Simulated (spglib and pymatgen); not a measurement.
Lu7(TePd)2: orthorhombic, a = 3.8755 Å, b = 15.2072 Å, c = 9.4734 Å, α = 90.00°, β = 90.00°, γ = 90.00°.

**Question.** Compute d for (1 -1 1) and (031) and their interplanar angle.

**Answer.** d(1 -1 1) = 3.491 Å, d(031) = 4.469 Å, angle between normals 91.6°; both lie in the zone [-4 -1 3].

**Question.** Compute d for (112) and (103) and their interplanar angle.

**Answer.** d(112) = 2.943 Å, d(103) = 2.448 Å, angle between normals 16.0°; both lie in the zone [3 -1 -1].

**Question.** Give the spacings of the planes (3 -1 2) and (221) and the angle between them.

**Answer.** d(3 -1 2) = 1.242 Å, d(221) = 1.842 Å, angle between normals 19.1°; both lie in the zone [-5 1 8].

The structure is the DFT-relaxed one (GGA, GGA+U or r2SCAN) of Materials Project entry mp-11753. Worked out with spglib and pymatgen to 0.01 Å.
